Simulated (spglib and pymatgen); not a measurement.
Pm3Sm: one structure

Pm3Sm: tetragonal, a = 5.1586 Å, b = 5.1586 Å, c = 10.3382 Å, α = 90.00°, β = 90.00°, γ = 90.00°.

Task: Compute d for (321) and (-2 3 3) and their interplanar angle.

Result: d(321) = 1.417 Å, d(-2 3 3) = 1.321 Å, angle between normals 87.0°; both lie in the zone [3 -11 13].

Task: Give the spacings of the planes (-1 1 2) and (3 -2 2) and the angle between them.

Result: d(-1 1 2) = 2.980 Å, d(3 -2 2) = 1.379 Å, angle between normals 128.2°; both lie in the zone [6 8 -1].

Task: Compute d for (100) and (323) and their interplanar angle.

Result: d(100) = 5.159 Å, d(323) = 1.321 Å, angle between normals 39.8°; both lie in the zone [0 -3 2].

Coordinates from mp-1186540 of the Materials Project (computed, not measured). Analysis: spglib and pymatgen, 0.01 Å.
